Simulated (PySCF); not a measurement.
Gas-phase reaction: In₂O + 2 F = 2 InF + O

Method: PySCF energies (xtb for GFN2) plus ideal-gas RRHO corrections (1 bar). † marks an energy on the PBE0/def2-TZVP geometry and frequencies; other levels use their own. CCSD(T) freezes the core. Open shells (unrestricted): F (multiplicity 2, electronic degeneracy 6), O (multiplicity 3, electronic degeneracy 9); the rest are closed-shell singlets. GFN2 has no spin-polarisation term. Spin-orbit splitting is ignored; it lowers the true energy and changes the entropy of F, O. In: scalar-relativistic def2 core potential, no spin-orbit coupling. CCSD(T) isn't extrapolated to the basis-set limit; its ΔH°(298 K) is -268.5 kJ in def2-SVP and -286.2 kJ in def2-TZVPP. The harmonic model lacks anharmonicity and excited electronic states, which grow with temperature; levels with a mode under 35 cm⁻¹ are left out. Soft modes under 120 cm⁻¹ make the harmonic entropy rough for In₂O. Warning, large T1 diagnostic: In₂O (CCSD(T)/def2-TZVPP†).

ΔH° and ΔS° at 298 K: CCSD(T)/def2-SVP† -269 kJ, 8 J/K; CCSD(T)/def2-TZVPP† -286 kJ, 8 J/K; GFN2-xTB -69 kJ, 21 J/K.

Task: With the heat capacities included, give log10 K (1 bar) at 500, 800, 1000, 1400, 1600 K from CCSD(T)/def2-SVP†, CCSD(T)/def2-TZVPP†, GFN2-xTB.

Result: 
```tsv
T (K)	CCSD(T)/def2-SVP†	CCSD(T)/def2-TZVPP†	GFN2-xTB
500	28.4	30.3	8.2
800	17.8	19.0	5.4
1000	14.2	15.2	4.5
1400	10.1	10.8	3.3
1600	8.8	9.4	3.0
```
